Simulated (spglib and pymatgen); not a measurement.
Space group Immm (No. 71); a = 4.1705 Å, b = 6.6076 Å, c = 13.8411 Å, α = β = γ = 90.00°

```
atom  site  symmetry       x       y       z
----  ----  --------  ------  ------  ------
Dy      4i       mm2  0.0000  0.0000  0.1307
Dy      2d       mmm  0.0000  0.5000  0.0000
Cu      8l       m..  0.0000  0.1889  0.3312
Ge      4j       mm2  0.0000  0.5000  0.2166
Ge      4h       m2m  0.5000  0.1911  0.0000
```

### Question
Expand the sites to the full conventional cell.

### Answer
22 atoms, in fractional coordinates:

| atom | x | y | z |
|---|---|---|---|
| Dy | 0.0000 | 0.0000 | 0.1307 |
| Dy | 0.0000 | 0.0000 | 0.8693 |
| Dy | 0.5000 | 0.5000 | 0.3693 |
| Dy | 0.5000 | 0.5000 | 0.6307 |
| Dy | 0.0000 | 0.5000 | 0.0000 |
| Dy | 0.5000 | 0.0000 | 0.5000 |
| Cu | 0.0000 | 0.1889 | 0.3312 |
| Cu | 0.0000 | 0.1889 | 0.6688 |
| Cu | 0.0000 | 0.8111 | 0.3312 |
| Cu | 0.0000 | 0.8111 | 0.6688 |
| Cu | 0.5000 | 0.3111 | 0.1688 |
| Cu | 0.5000 | 0.3111 | 0.8312 |
| Cu | 0.5000 | 0.6889 | 0.1688 |
| Cu | 0.5000 | 0.6889 | 0.8312 |
| Ge | 0.0000 | 0.5000 | 0.2166 |
| Ge | 0.0000 | 0.5000 | 0.7834 |
| Ge | 0.5000 | 0.0000 | 0.2834 |
| Ge | 0.5000 | 0.0000 | 0.7166 |
| Ge | 0.0000 | 0.3089 | 0.5000 |
| Ge | 0.0000 | 0.6911 | 0.5000 |
| Ge | 0.5000 | 0.1911 | 0.0000 |
| Ge | 0.5000 | 0.8089 | 0.0000 |

The structure is the DFT-relaxed one (GGA, GGA+U or r2SCAN) of Materials Project entry mp-22039. (spglib and pymatgen; tolerance 0.01 Å.)
